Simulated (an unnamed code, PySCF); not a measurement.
Constitutional and geometric isomers with formula C2H6N2O. Gas-phase values, no solvent. One relaxed conformer stands for each flexible species; it need not be the lowest. Strings in code marks are SMILES.

Quantity: electronic energy of isomers of C2H6N2O relative to `NCNC=O`, in eV.

Level 1: frozen-core CCSD(T)/cc-pVTZ // r2SCAN-D4/def2-TZVP (unnamed code)
Level 2: PBE-D3(BJ)/def2-TZVP // r2SCAN-D4/def2-TZVP (PySCF)
Level 3: B3LYP/3-21G // r2SCAN-D4/def2-TZVP (PySCF)
Level 4: HF/3-21G // r2SCAN-D4/def2-TZVP (PySCF)

```
species                                                       level 1  level 2  level 3  level 4
------------------------------------------------------------  -------  -------  -------  -------
`[H]/N=C/NCO`                                                   0.366    0.428     0.58     0.51
`NC/N=C\O`                                                      0.426     0.46     0.45     0.60
`[H]/N=C/OCN`                                                    0.69     0.75     0.85     0.85
`[H]/N=C(\N)CO` (N–C–C–O torsion -159°, C–C–O–H torsion 72°)    0.353    0.426     0.59     0.48
`N/C=N\CO` (C–N–C–O torsion -52°, N–C–O–H torsion -61°)          0.53     0.57     0.59     0.56
`C/N=C(/N)O`                                                    0.148    0.177    0.336    0.321
`[H]/N=C(\N)OC`                                                 0.218    0.289    0.243    0.147
`C/N=C(\N)O`                                                    0.037    0.065    0.193    0.140
```
